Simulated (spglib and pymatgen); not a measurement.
## LiTi₂(PO₄)₃ structure problem

Here is the system:

```cif
data_Li2O24P6Ti4
_chemical_formula_sum 'Li2 Ti4 P6 O24'
_space_group_name_H-M_alt 'P 1'
_space_group_IT_number 1
_cell_length_a 8.61194
_cell_length_b 8.61194
_cell_length_c 8.61194
_cell_angle_alpha 60.083
_cell_angle_beta 60.083
_cell_angle_gamma 60.083
loop_
_space_group_symop_operation_xyz
  'x, y, z'
loop_
_atom_site_label
_atom_site_type_symbol
_atom_site_fract_x
_atom_site_fract_y
_atom_site_fract_z
_atom_site_occupancy
Li1 Li 0.00000 0.00000 0.00000 1
Li2 Li 0.50000 0.50000 0.50000 1
Ti1 Ti 0.14145 0.14145 0.14145 1
Ti2 Ti 0.85855 0.85855 0.85855 1
Ti3 Ti 0.35855 0.35855 0.35855 1
Ti4 Ti 0.64145 0.64145 0.64145 1
P1 P 0.54053 0.25000 0.95947 1
P2 P 0.45947 0.75000 0.04053 1
P3 P 0.95947 0.54053 0.25000 1
P4 P 0.04053 0.45947 0.75000 1
P5 P 0.25000 0.95947 0.54053 1
P6 P 0.75000 0.04053 0.45947 1
O1 O 0.00200 0.37588 0.19294 1
O2 O 0.99800 0.62412 0.80706 1
O3 O 0.19294 0.00200 0.37588 1
O4 O 0.80706 0.99800 0.62412 1
O5 O 0.37588 0.19294 0.00200 1
O6 O 0.62412 0.80706 0.99800 1
O7 O 0.30706 0.12412 0.49800 1
O8 O 0.69294 0.87588 0.50200 1
O9 O 0.12412 0.49800 0.30706 1
O10 O 0.87588 0.50200 0.69294 1
O11 O 0.49800 0.30706 0.12412 1
O12 O 0.50200 0.69294 0.87588 1
O13 O 0.41584 0.76888 0.55655 1
O14 O 0.58416 0.23112 0.44345 1
O15 O 0.55655 0.41584 0.76888 1
O16 O 0.44345 0.58416 0.23112 1
O17 O 0.76888 0.55655 0.41584 1
O18 O 0.23112 0.44345 0.58416 1
O19 O 0.94345 0.73112 0.08416 1
O20 O 0.05655 0.26888 0.91584 1
O21 O 0.73112 0.08416 0.94345 1
O22 O 0.26888 0.91584 0.05655 1
O23 O 0.08416 0.94345 0.73112 1
O24 O 0.91584 0.05655 0.26888 1
```

Problem. What is the symmetry of this crystal? Give space group, standard cell and sites.

Solution. Trigonal, point group -3m, Pearson symbol hR36; the primitive cell holds 36 atoms. Sites, in one of the equivalent choices of origin:

Space group R-3c, hexagonal axes (No. 167); a = b = 8.6227 Å, c = 21.0816 Å, α = β = 90.00°, γ = 120.00°

```json
[
 {"atom": "Li", "site": "6b", "symmetry": "-3.", "x": "0.0000", "y": "0.0000", "z": "0.0000"},
 {"atom": "Ti", "site": "12c", "symmetry": "3.", "x": "0.0000", "y": "0.0000", "z": "0.1415"},
 {"atom": "P", "site": "18e", "symmetry": ".2", "x": "0.2905", "y": "0.2905", "z": "0.2500"},
 {"atom": "O", "site": "36f", "symmetry": "1", "x": "0.1856", "y": "0.1883", "z": "0.1903"},
 {"atom": "O", "site": "36f", "symmetry": "1", "x": "0.1885", "y": "0.0239", "z": "0.0804"}
]
```

The structure is the DFT-relaxed one (GGA, GGA+U or r2SCAN) of Materials Project entry mp-18640. Analysis: spglib and pymatgen, 0.01 Å.
